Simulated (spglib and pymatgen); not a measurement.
Ta$_{3}$P in P4₂/n

Space group P4₂/n, origin choice 1 (No. 86); a = 10.149 Å, b = 10.149 Å, c = 5.049 Å, α = 90.00°, β = 90.00°, γ = 90.00°

```tsv
atom	site	symmetry	x	y	z
Ta	8g	1	0.5885	0.0966	0.0178
Ta	8g	1	0.0093	0.1453	0.7381
Ta	8g	1	0.2904	0.1926	0.0076
P	8g	1	0.0188	0.2074	0.2345
```

Question: Generate every atomic position in the conventional cell.

Answer: 32 atoms, in fractional coordinates:

| atom | x | y | z |
|---|---|---|---|
| Ta | 0.0885 | 0.5966 | 0.4822 |
| Ta | 0.0966 | 0.4115 | 0.9822 |
| Ta | 0.4034 | 0.0885 | 0.5178 |
| Ta | 0.4115 | 0.9034 | 0.0178 |
| Ta | 0.5885 | 0.0966 | 0.0178 |
| Ta | 0.5966 | 0.9115 | 0.5178 |
| Ta | 0.9034 | 0.5885 | 0.9822 |
| Ta | 0.9115 | 0.4034 | 0.4822 |
| Ta | 0.0093 | 0.1453 | 0.7381 |
| Ta | 0.1453 | 0.9907 | 0.2619 |
| Ta | 0.3547 | 0.5093 | 0.2381 |
| Ta | 0.4907 | 0.3547 | 0.7619 |
| Ta | 0.5093 | 0.6453 | 0.7619 |
| Ta | 0.6453 | 0.4907 | 0.2381 |
| Ta | 0.8547 | 0.0093 | 0.2619 |
| Ta | 0.9907 | 0.8547 | 0.7381 |
| Ta | 0.1926 | 0.7096 | 0.9924 |
| Ta | 0.2096 | 0.3074 | 0.4924 |
| Ta | 0.2904 | 0.1926 | 0.0076 |
| Ta | 0.3074 | 0.7904 | 0.5076 |
| Ta | 0.6926 | 0.2096 | 0.5076 |
| Ta | 0.7096 | 0.8074 | 0.0076 |
| Ta | 0.7904 | 0.6926 | 0.4924 |
| Ta | 0.8074 | 0.2904 | 0.9924 |
| P | 0.0188 | 0.2074 | 0.2345 |
| P | 0.2074 | 0.9812 | 0.7655 |
| P | 0.2926 | 0.5188 | 0.7345 |
| P | 0.4812 | 0.2926 | 0.2655 |
| P | 0.5188 | 0.7074 | 0.2655 |
| P | 0.7074 | 0.4812 | 0.7345 |
| P | 0.7926 | 0.0188 | 0.7655 |
| P | 0.9812 | 0.7926 | 0.2345 |

Structure: Materials Project mp-504502, relaxed with DFT. Worked out with spglib and pymatgen to 0.01 Å.
